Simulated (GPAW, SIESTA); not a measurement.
A GPAW input for a self-consistent single point of TiMo (P1, 2 atoms in the cell) (DFT PBEsol, plane waves, GPAW PAW datasets PBEsol (made by gpaw-setup)):

```python
from ase import Atoms
from ase.units import GPa
from gpaw import GPAW, PW

atoms = Atoms(['Ti', 'Mo'],
              cell=[[1.593570, -2.360425, 0.000000],
                    [1.593570, 2.360425, 0.000000],
                    [0.000000, 0.000000, 4.250720]],
              scaled_positions=[[0.500224, 0.498581, 0.496659],
                                [-0.000224, 0.001419, 0.003341]],
              pbc=True)

calc = GPAW(mode=PW(850),
            xc='PBEsol',
            kpts={'size': (10, 10, 6), 'gamma': True},
            occupations={'name': 'methfessel-paxton', 'width': 0.136, 'order': 0},
            nbands=-10,
            convergence={'forces': 0.001},
            symmetry={'symmorphic': False, 'tolerance': 0.0005},
            maxiter=100,
            txt='-')

atoms.calc = calc

energy = atoms.get_potential_energy()
print('Energy (eV):', round(energy, 6))
forces = atoms.get_forces()
print('Forces (eV/Ang):')
print(forces.round(5))
stress = atoms.get_stress()
print('Stress (GPa, Voigt):', (stress / GPa).round(4))
```

Q: Write the same calculation as an input for SIESTA.

A: This is the input that was run; spellings and numerical settings could be chosen otherwise.

```
# files in the folder: Ti.psml Mo.psml (PseudoDojo PBEsol standard)
SystemName  TiMo
SystemLabel timo

NumberOfAtoms                2
NumberOfSpecies              2
%block ChemicalSpeciesLabel
  1 22 Ti
  2 42 Mo
%endblock ChemicalSpeciesLabel
LatticeConstant              2.847994 Ang
%block LatticeVectors
     0.559541207   -0.828802659    0.000000000
     0.559541207    0.828802659    0.000000000
     0.000000000    0.000000000    1.492531234
%endblock LatticeVectors
AtomicCoordinatesFormat      Ang
%block AtomicCoordinatesAndAtomicSpecies
     1.591665684   -0.003878178    2.111158344  1
     0.001904316    0.003878178    0.014201656  2
%endblock AtomicCoordinatesAndAtomicSpecies

XC.functional                GGA
XC.authors                   PBEsol
PAO.BasisSize                DZP
PAO.EnergyShift              0.01 Ry
MeshCutoff                   300 Ry
%block kgrid.MonkhorstPack
   10   0   0  0.0
    0  10   0  0.0
    0   0   6  0.0
%endblock kgrid.MonkhorstPack
OccupationFunction           MP
OccupationMPOrder            0
ElectronicTemperature        0.136 eV

MaxSCFIterations             150
SCF.Mixer.Method             Broyden
SCF.Mixer.Weight             0.25
SCF.Mixer.History            8
SCF.DM.Tolerance             1.0E-04
Diag.ParallelOverK           true
WriteForces                  true
Charge.Mulliken              end
```

Basis, cutoffs, solver keys and any potentials are the target program's own. This input uses DFT, GGA PBEsol, numerical atomic orbitals DZP, PseudoDojo PBEsol standard norm-conserving potentials (rewritten from UPF to PSML).

The starting cell comes from a database of computed structures (which also holds hypothetical and non-ambient phases and stackings), without a prior relaxation at this level. Its atoms were displaced at random from the sites of space group no. 65.
